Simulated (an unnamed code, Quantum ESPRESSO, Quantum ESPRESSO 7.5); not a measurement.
# Band offsets of the AlP/Si(110) superlattice, 5 + 5 layers, a = 5.38 Å

Aim: valence and conduction offsets of the AlP/Si(110) superlattice, 5 + 5 layers, a = 5.38 Å from the line-up of mean potentials.

Main program and level: Quantum ESPRESSO 7.5; plane-wave DFT, LDA, GBRV ultrasoft pseudopotentials (cross-check by the unnamed code with PAW datasets).

**What experiment says.**

“InterMat: Accelerating Band Offset Prediction in Semiconductor Interfaces with DFT and Deep Learning” (2024, arxiv:2401.02021) quotes from earlier work for AlP/Si (heterojunction): valence-band offset (size of the offset at AlP/Si) 1.35 eV.

### 1. The starting structure

The cell holds 20 atoms: 5 Al, 5 P and 10 Si. Cell: a = 5.380 Å, b = 3.804 Å, c = 19.021 Å, α = 90.0°, β = 90.0°, γ = 90.0°. Regions: AlP, 10 atoms (5 Al and 5 P); Si, 10 atoms (10 Si). The structure's axis is c.

### 2. The superlattice in the unnamed code, atoms held

The atoms stay on the ideal cubic sites, so that each half of the superlattice is the very crystal whose bulk edges are computed below.

input.yaml reads:

```yaml
crystal:
  lattice:
    - [5.38, 0.0, 0.0]
    - [0.0, 3.8042344828, 0.0]
    - [0.0, 0.0, 19.0211724139]
  atoms:
    - { symbol: Al, position: [0.0, 0.0, 0.0] }
    - { symbol: P, position: [0.25, 0.5, 0.0] }
    - { symbol: Al, position: [0.5, 0.5, 0.1] }
    - { symbol: P, position: [0.75, 0.0, 0.1] }
    - { symbol: Al, position: [0.0, 0.0, 0.2] }
    - { symbol: P, position: [0.25, 0.5, 0.2] }
    - { symbol: Al, position: [0.5, 0.5, 0.3] }
    - { symbol: P, position: [0.75, 0.0, 0.3] }
    - { symbol: Al, position: [0.0, 0.0, 0.4] }
    - { symbol: P, position: [0.25, 0.5, 0.4] }
    - { symbol: Si, position: [0.5, 0.5, 0.5] }
    - { symbol: Si, position: [0.75, 0.0, 0.5] }
    - { symbol: Si, position: [0.0, 0.0, 0.6] }
    - { symbol: Si, position: [0.25, 0.5, 0.6] }
    - { symbol: Si, position: [0.5, 0.5, 0.7] }
    - { symbol: Si, position: [0.75, 0.0, 0.7] }
    - { symbol: Si, position: [0.0, 0.0, 0.8] }
    - { symbol: Si, position: [0.25, 0.5, 0.8] }
    - { symbol: Si, position: [0.5, 0.5, 0.9] }
    - { symbol: Si, position: [0.75, 0.0, 0.9] }
kpoints:
  mp_grid: { grid: [6, 8, 1] }
hamiltonian:
  xc: lda
scf:
  occupations: { method: fermi_dirac, width: 0.02 }
  convergence: { dr2_threshold: 1.0e-08 }
output:
  eigenvalues: true
  write_potential: true
  write_density: true
  volumetric_format: npy
checkpoint:
  write: relax.run
  compress: false
  write_wavefunctions: false
```

Run with:

```
dft run input.yaml --threads 2 --pin off --max-ram 4096MiB --backend cpu --events-out ev --progress --plain --runs-dir out
```

Numbers of over 12 decimals in the logs are rounded to 6 here.

Log:

```text
Engine: dft, x86_64-unknown-linux-gnu
Pseudopotentials: kind: paw
Pseudopotential: Al, paw, valence charge 3, recommended cutoff 420 eV (normal), Al.paw
Pseudopotential: P, paw, valence charge 5, recommended cutoff 420 eV (normal), P.paw
Pseudopotential: Si, paw, valence charge 4, recommended cutoff 420 eV (normal), Si.paw
Functional definition: SPW92
  exchange = slater_x
  correlation = pw_c
Crystal: 20 atoms, lattice volume = 389.302 Å³
Basis set: ecut = 420 eV, 7563 PW (Γ)
Bands: 60, of which v1, the nominal top of the filled ones, is band 40 counted from 1 (39 counted from 0)
Symmetry: 4 space group operations
Space group: Pmm2 (ITA 25), of the structure as read, at distance tolerance 7.3e-5 Å
k-points: 20 of 48 (time reversal used)
Non-local potential: Al, projectors of the file, l = 0: 2, l = 1: 2, l = 2: 1
Non-local potential: P, projectors of the file, l = 0: 2, l = 1: 2, l = 2: 2
Non-local potential: Si, projectors of the file, l = 0: 2, l = 1: 2, l = 2: 2
PAW form: soft (Blöchl's): semilocal exchange-correlation on the pseudo side does not see the compensation charge
PAW frozen core: Al, regenerated for the run's functional, and the local potential with it (the file was generated under x = pbe(κ = 0.804, μ = 0.219515), c = pbe(β = 0.066725))
PAW frozen core: P, regenerated for the run's functional, and the local potential with it (the file was generated under x = pbe(κ = 0.804, μ = 0.219515), c = pbe(β = 0.066725))
PAW frozen core: Si, regenerated for the run's functional, and the local potential with it (the file was generated under x = pbe(κ = 0.804, μ = 0.219515), c = pbe(β = 0.066725))
PAW one-centre angular grid: Al, 110 points (default); XC on 64 Gauss nodes
PAW one-centre angular grid: P, 110 points (default); XC on 64 Gauss nodes
PAW one-centre angular grid: Si, 110 points (default); XC on 64 Gauss nodes
Initial density: superposition of atomic densities (neutral atoms: chi_scale 0, normalization atom), corrected by the library's trained network
Initial wavefunctions: pseudopotential atomic-orbital guess
Functional: x = slater, c = lda
SCF iter   1: F=—  HF=-12285.717402 eV  |F-HF|=—  |Δ(HF+E_count)|=         —  Δρ=4.17e-3  dr2=7.46e-2  ethr=1.77e-3  ⟨swp⟩=9.3  Hψ=6940  notcnv=0  defer=78
preconditioner: auto → Resta (q_TF=auto, 2.096 Å⁻¹)  ε∞=5.2  [insulator: Δε(μ)=0.614 eV  Ē_g=8.190 eV  σ=0.020 eV  W_gap=1.00  n_scr=60 (ndim 8)  ℏωp=16.8 eV  f_vac=0.000  D(μ)=0.00/eV (n_scr^D=0)  ε∞_Penn≈5.2]
SCF iter   2: F=—  HF=-12285.705781 eV  |F-HF|=—  |Δ(HF+E_count)|=   1.16e-2  Δρ=2.32e-3  dr2=1.60e-2  ethr=9.32e-5  ⟨swp⟩=3.0  Hψ=1961  notcnv=0  defer=258
SCF iter   3: F=—  HF=-12285.702315 eV  |F-HF|=—  |Δ(HF+E_count)|=   3.47e-3  Δρ=6.17e-4  dr2=3.56e-3  ethr=2.00e-5  ⟨swp⟩=3.1  Hψ=1808  notcnv=0  defer=261
SCF iter   4: F=—  HF=-12285.701889 eV  |F-HF|=—  |Δ(HF+E_count)|=   4.26e-4  Δρ=1.09e-4  dr2=5.45e-5  ethr=4.45e-6  ⟨swp⟩=2.1  Hψ=1194  notcnv=0  defer=261
SCF iter   5: F=—  HF=-12285.701891 eV  |F-HF|=—  |Δ(HF+E_count)|=   1.90e-6  Δρ=2.80e-5  dr2=5.65e-6  ethr=6.81e-8  ⟨swp⟩=3.5  Hψ=1919  notcnv=0  defer=261
SCF iter   6: F=—  HF=-12285.701747 eV  |F-HF|=—  |Δ(HF+E_count)|=   1.45e-4  Δρ=7.00e-6  dr2=3.62e-7  ethr=7.06e-9  ⟨swp⟩=2.5  Hψ=1633  notcnv=0  defer=261
SCF iter   7: F=—  HF=-12285.701747 eV  |F-HF|=—  |Δ(HF+E_count)|=   1.54e-8  Δρ=1.66e-6  dr2=2.68e-8  ethr=4.52e-10  ⟨swp⟩=2.1  Hψ=1511  notcnv=0  defer=261
SCF iter   8: F=-12285.701747 eV  HF=-12285.701747 eV  |F-HF|=6.49e-10  |Δ(HF+E_count)|=   1.61e-9  Δρ=3.03e-7  dr2=8.20e-10  ethr=1.25e-11  ⟨swp⟩=14.7  Hψ=6267  notcnv=0
SCF 1 converged in 8 iterations: F = -12285.701747 eV  dr2 = 8.20e-10
  greatest PAW one-centre occupation: 0.779 electrons in one spin orbital (limit 2), on the P atom at site 9 (counted from 0), in its partial waves of l = 0
SCF converged after 8 iterations
Free energy (F): -12285.701747 eV
Harris-Foulkes:  -12285.701747 eV  (|F-HF|=6.49e-10)
Internal energy: -12285.701747 eV  (E = F + TS)
E sigma→0 (E₀):  -12285.701747 eV
Entropy (-TS):   -0.000000 eV (-0.000 meV/atom)
Fermi energy:    6.472226 eV
--- Per-component energies (eV) ---
  E_band       = 77.140131
  E_kinetic    = 887.130001
  E_local      = -682.186228  (includes V_loc(G=0)·N_el)
  E_nonlocal   = 507.854952
  E_hartree    = 193.333585
  E_xc         = -1056.781936
  E_vxc        = -929.784570  (∫ρ·V_xc dr)
  E_paw        = -9780.903642  (= ΣΔE_a)
  E_vpaw       = -92.541422  (= ΣTr[D̂ρ^β])
  E_aug_tail   = 0.000050  (compensation charges beyond the density's cutoff)
  E_ewald      = -2355.857175
  E_core_change = 1.708647  (= ΣΔE_core)
  E_smearing   = -0.000000  (= −TS)
  E_closure    = 0.000000  (closes the sum)
  Σ components = -12285.701747   (vs F -12285.701747, Δ=0.00e0)
--- Band table (eV; the first three rows and the last of 20) ---
  k-point 0: bands = [... 36 lower, 5.8656, 6.0561, 6.1656, 6.1852, 6.7544, 7.0263, 7.3052, 7.4944, ... 16 higher]
  k-point 1: bands = [... 36 lower, 5.0952, 5.2093, 5.6761, 6.1056, 7.0210, 8.1042, 8.1310, 8.3390, ... 16 higher]
  k-point 2: bands = [... 36 lower, 4.4219, 4.4253, 4.8503, 5.8436, 7.4090, 7.5329, 7.5634, 7.9126, ... 16 higher]
  k-point 19: bands = [... 36 lower, 4.6873, 4.8063, 5.0312, 5.3266, 7.5877, 8.2154, 8.7609, 9.1027, ... 16 higher]
```

Wall time 25 s (2 threads of Intel Xeon Platinum 8375C at 2.90GHz (Ice Lake), shared host); peak memory 0.84 GiB; 47 s of CPU time.

Read from the output:

```
free energy         : -12285.7017 eV
Fermi energy        : 6.472 eV
gap by band count   : 0.5692 eV
symmetry operations : 4
```

### 3. Ground state of bulk AlP

Each bulk is run alone at the common lattice constant, to place its band edges against its own mean potential.

Level of this step: plane-wave DFT, LDA, GBRV ultrasoft pseudopotentials (Quantum ESPRESSO 7.5).

System of this step: AlP, zinc blende at a = 5.38 Å. Symmetry: F-43m, No. 216, cubic system. Conventional cell: a = 5.380 Å, b = 5.380 Å, c = 5.380 Å, α = 90.00°, β = 90.00°, γ = 90.00°. Al has 4 P at 2.33 Å nearest. Nearest to P lie 4 Al at 2.33 Å. Farther neighbours are not listed.

a.in reads:

```
&control
  prefix = 'a'
  outdir = './out'
  pseudo_dir = './pseudo'
  calculation = 'scf'
  tprnfor = .true.
/
&system
  ibrav = 0
  nat = 4
  ntyp = 2
  ecutwfc = 40
  ecutrho = 200
  occupations = 'smearing'
  smearing = 'fd'
  degauss = 0.002
/
&electrons
  conv_thr = 1e-07
  mixing_beta = 0.5
  electron_maxstep = 120
/
ATOMIC_SPECIES
  Al  26.9815  al_lda_v1.uspp.F.UPF
  P   30.9738  p_lda_v1.5.uspp.F.UPF
CELL_PARAMETERS angstrom
  5.38000000000000 0.00000000000000 0.00000000000000
  0.00000000000000 3.80423448278363 0.00000000000000
  0.00000000000000 0.00000000000000 3.80423448278363
ATOMIC_POSITIONS crystal
  Al  0.000000000000 0.000000000000 0.000000000000
  P   0.250000000000 0.500000000000 0.000000000000
  Al  0.500000000000 0.500000000000 0.500000000000
  P   0.750000000000 0.000000000000 0.500000000000
K_POINTS automatic
  6 8 8 0 0 0
```

Run with:

```
OMP_NUM_THREADS=1 mpirun -n 2 pw.x -nk 2 -in a.in > a.out
```

Log:

```text
Program PWSCF v.7.5 starts
[citation notice left out]

     Parallel version (MPI & OpenMP), running on       2 processor cores
     Number of MPI processes:                 2
     Threads/MPI process:                     1

     MPI processes distributed on     1 nodes
[...]
Current dimensions of program PWSCF are:
     Max number of different atomic species (ntypx) = 10
     Max number of k-points (npk) =  40000
     Max angular momentum in pseudopotentials (lmaxx) =  4
     Found identity + ( -0.5000  0.5000  0.5000) symmetry
     This is a supercell, fractional translations are disabled
     Message from routine setup:
     using ibrav=0 with symmetry is DISCOURAGED, use correct ibrav instead

     K-points division:     npool     =       2
     Subspace diagonalization in iterative solution of the eigenvalue problem:
     a serial algorithm will be used

     G-vector sticks info
     --------------------
     sticks:   dense  smooth     PW     G-vecs:    dense   smooth      PW
     Sum        1161     937    279                25065    17857    2995

     Using Slab Decomposition

     bravais-lattice index     =            0
     lattice parameter (alat)  =      10.1667  a.u.
     unit-cell volume          =     525.4283 (a.u.)^3
     number of atoms/cell      =            4
     number of atomic types    =            2
     number of electrons       =        16.00
     number of Kohn-Sham states=           12
     kinetic-energy cutoff     =      40.0000  Ry
     charge density cutoff     =     200.0000  Ry
     scf convergence threshold =      1.0E-07
     mixing beta               =       0.5000
     number of iterations used =            8  plain     mixing
     Exchange-correlation=  SLA  PZ   NOGX NOGC
                           (   1   1   0   0   0   0   0)

     celldm(1)=  10.166727  celldm(2)=   0.000000  celldm(3)=   0.000000
     celldm(4)=   0.000000  celldm(5)=   0.000000  celldm(6)=   0.000000

     crystal axes: (cart. coord. in units of alat)
               a(1) = (   1.000000   0.000000   0.000000 )
               a(2) = (   0.000000   0.707107   0.000000 )
               a(3) = (   0.000000   0.000000   0.707107 )

     reciprocal axes: (cart. coord. in units 2 pi/alat)
               b(1) = (  1.000000  0.000000  0.000000 )
               b(2) = (  0.000000  1.414214  0.000000 )
               b(3) = (  0.000000  0.000000  1.414214 )

     PseudoPot. # 1 for Al read from file:
     ./pseudo/al_lda_v1.uspp.F.UPF
     Pseudo is Ultrasoft + core correction, Zval =  3.0
     Generated by new atomic code, or converted to UPF format
     Using radial grid of  893 points,  3 beta functions with:
                l(1) =   0
                l(2) =   1
                l(3) =   2
     Q(r) pseudized with  8 coefficients,  rinner =    0.900   0.900   0.900
                                                       0.900   0.900

     PseudoPot. # 2 for P  read from file:
     ./pseudo/p_lda_v1.5.uspp.F.UPF
     Pseudo is Ultrasoft + core correction, Zval =  5.0
     Generated by new atomic code, or converted to UPF format
     Using radial grid of  903 points,  6 beta functions with:
                l(1) =   0
                l(2) =   0
                l(3) =   1
                l(4) =   1
                l(5) =   2
                l(6) =   2
     Q(r) pseudized with  8 coefficients,  rinner =    1.300   1.300   1.300
                                                       1.300   1.300

     atomic species   valence    mass     pseudopotential
     Al                3.00    26.98150     Al( 1.00)
     P                 5.00    30.97380     P ( 1.00)

      8 Sym. Ops. (no inversion) found

   Cartesian axes

     site n.     atom                  positions (alat units)
         1        Al     tau(   1) = (   0.0000000   0.0000000   0.0000000  )
         2        P      tau(   2) = (   0.2500000   0.3535534   0.0000000  )
         3        Al     tau(   3) = (   0.5000000   0.3535534   0.3535534  )
         4        P      tau(   4) = (   0.7500000   0.0000000   0.3535534  )

     number of k points=    60  Fermi-Dirac smearing, width (Ry)=  0.0020
                       cart. coord. in units 2pi/alat
        k(    1) = (   0.0000000   0.0000000   0.0000000), wk =   0.0052083
        k(    2) = (   0.0000000   0.0000000   0.1767767), wk =   0.0208333
        k(    3) = (   0.0000000   0.0000000   0.3535534), wk =   0.0208333
        k(    4) = (   0.0000000   0.0000000   0.5303301), wk =   0.0208333
        k(    5) = (   0.0000000   0.0000000  -0.7071068), wk =   0.0104167
        k(    6) = (   0.0000000   0.1767767   0.1767767), wk =   0.0208333
        k(    7) = (   0.0000000   0.1767767   0.3535534), wk =   0.0416667
        k(    8) = (   0.0000000   0.1767767   0.5303301), wk =   0.0416667
        k(    9) = (   0.0000000   0.1767767  -0.7071068), wk =   0.0208333
        k(   10) = (   0.0000000   0.3535534   0.3535534), wk =   0.0208333
[...]
k(   60) = (  -0.5000000  -0.7071068  -0.7071068), wk =   0.0052083

     Dense  grid:    25065 G-vectors     FFT dimensions: (  45,  36,  36)

     Smooth grid:    17857 G-vectors     FFT dimensions: (  45,  30,  30)

     Initial potential from superposition of free atoms

     starting charge      15.9953, renormalised to      16.0000
     Starting wfcs are   16 randomized atomic wfcs

     Self-consistent Calculation

     iteration #  1     ecut=    40.00 Ry     beta= 0.50
     Davidson diagonalization with overlap
     ethr =  1.00E-02,  avg # of iterations =  3.5

     total energy              =     -44.55966240 Ry
     estimated scf accuracy    <       0.18892276 Ry

     iteration #  2     ecut=    40.00 Ry     beta= 0.50
[...]
total energy              =     -44.58513836 Ry
     estimated scf accuracy    <       0.01493335 Ry

     iteration #  3     ecut=    40.00 Ry     beta= 0.50
[...]
total energy              =     -44.58512286 Ry
     estimated scf accuracy    <       0.00249425 Ry

     iteration #  4     ecut=    40.00 Ry     beta= 0.50
[...]
total energy              =     -44.58527866 Ry
     estimated scf accuracy    <       0.00002445 Ry

     iteration #  5     ecut=    40.00 Ry     beta= 0.50
[...]
total energy              =     -44.58532977 Ry
     estimated scf accuracy    <       0.00000794 Ry

     iteration #  6     ecut=    40.00 Ry     beta= 0.50
[...]
total energy              =     -44.58533152 Ry
     estimated scf accuracy    <       0.00000015 Ry

     iteration #  7     ecut=    40.00 Ry     beta= 0.50
[...]
total energy              =     -44.58533171 Ry
     estimated scf accuracy    <       0.00000017 Ry

     iteration #  8     ecut=    40.00 Ry     beta= 0.50
[...]
End of self-consistent calculation

          k = 0.0000 0.0000 0.0000 (  2245 PWs)   bands (ev):

    -6.5407  -4.0088  -0.2717   3.0270   3.0270   5.2613   5.2613   5.2613
     6.6187   7.5653   8.7092   9.7659

          k = 0.0000 0.0000 0.1768 (  2255 PWs)   bands (ev):

    -6.4185  -3.9972  -0.1785   2.3984   3.1280   4.4276   4.9595   5.2337
     7.0178   8.3385   9.1967   9.7562

          k = 0.0000 0.0000 0.3536 (  2256 PWs)   bands (ev):

    -6.0631  -4.0384   0.0358   1.5952   3.0018   3.4188   4.1730   5.1111
     7.5223   9.5861   9.9306  10.2144

          k = 0.0000 0.0000 0.5303 (  2246 PWs)   bands (ev):

    -5.5151  -4.3143   0.2504   1.5807   1.7054   3.1807   3.8588   4.8207
     8.1748   9.5673  10.4844  10.7364

          k = 0.0000 0.0000-0.7071 (  2250 PWs)   bands (ev):

    -4.8703  -4.8703   0.7502   0.7502   2.2406   2.2406   4.3670   4.3670
     8.9502   8.9502  11.4565  11.4582

          k = 0.0000 0.1768 0.1768 (  2260 PWs)   bands (ev):

    -6.2971  -3.9792  -0.0923   2.4323   2.5769   4.1318   4.7519   4.7519
     7.7634   8.7439   9.1201   9.8028

[...]
the Fermi energy is     5.9360 ev

!    total energy              =     -44.58533175 Ry
     estimated scf accuracy    <       0.00000002 Ry
     smearing contrib. (-TS)   =      -0.00000000 Ry
     internal energy E=F+TS    =     -44.58533175 Ry

     The total energy is F=E-TS. E is the sum of the following terms:
     one-electron contribution =       7.70478184 Ry
     hartree contribution      =       3.56050278 Ry
     xc contribution           =     -20.45212526 Ry
     ewald contribution        =     -35.39849111 Ry

     convergence has been achieved in   8 iterations

     Forces acting on atoms (cartesian axes, Ry/au):

     atom    1 type  1   force =     0.00000000    0.00000000    0.00000000
     atom    2 type  2   force =     0.00000030    0.00000000    0.00000000
     atom    3 type  1   force =     0.00000000    0.00000000    0.00000000
     atom    4 type  2   force =    -0.00000030    0.00000000    0.00000000

     Total force =     0.000000     Total SCF correction =     0.000003
     SCF correction compared to forces is large: reduce conv_thr to get better values

[...]
=------------------------------------------------------------------------------=
   JOB DONE.
=------------------------------------------------------------------------------=
```

Read from the output:

* free energy: -606.6143 eV
* Fermi energy: 5.936 eV

The run needed 8 iterations to bring the estimated error under 1e-07 Ry.

[end of part 1 of 7]

[Logs are printed without paths, hosts, clocks, repeated set-up lines and the standing remarks that a program may print on its own settings, such as how far it seeks lower states.]

[Hosts, paths, dates, database ids (printed as entryN), source tags and the programs' standing remarks are cut or masked in the printed files.]

[Maps of the electrostatic potential energy from the unnamed code leave out the sawtooth potential of an applied field or a dipole correction, so their vacuum need not be flat; planar profiles and work functions include it.]
